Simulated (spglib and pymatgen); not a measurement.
**Ca$_{2}$Si structure problem**

A powder of Ca2Si is cubic.

Simulated powder pattern, Cu Kα, λ = 1.54184 Å (kinematic, ideal powder, no thermal factors, no anomalous dispersion; the 18 strongest lines at most, above 1 %, up to 2θ = 90°):

```csv
2θ (°),I/Imax (%)
21.46,17
24.83,32
35.41,100
41.78,7.8
43.73,8.5
50.94,16
55.89,3.2
57.48,9.9
63.57,31
67.93,2.4
74.92,9.3
79.00,2.4
80.34,3.9
85.68,13
```

Task: Index the lines and give the lattice centring and cell parameters.

Result: With 1/d² = (h² + k² + l²)/a², the values of sin²θ stand in the ratios 3 : 4 : 8 : 11 : 12 : 16 : 19 : 20 : 24 : 27 : 32 : 35 : 36 : 40. Centring F, a = 7.170 Å, b = 7.170 Å, c = 7.170 Å, α = 90.00°, β = 90.00°, γ = 90.00°. Lines: 21.46° (111), 24.83° (200), 35.41° (220), 41.78° (311), 43.73° (222), 50.94° (400), 55.89° (331), 57.48° (420), 63.57° (422), 67.93° (511)+(333), 74.92° (440), 79.00° (531), 80.34° (442)+(600), 85.68° (620). The structure behind the pattern has space group Fm-3m (No. 225); the lines alone need not fix it.

The structure is the DFT-relaxed one (GGA, GGA+U or r2SCAN) of Materials Project entry mp-1009733. Analysis: spglib and pymatgen, 0.01 Å.
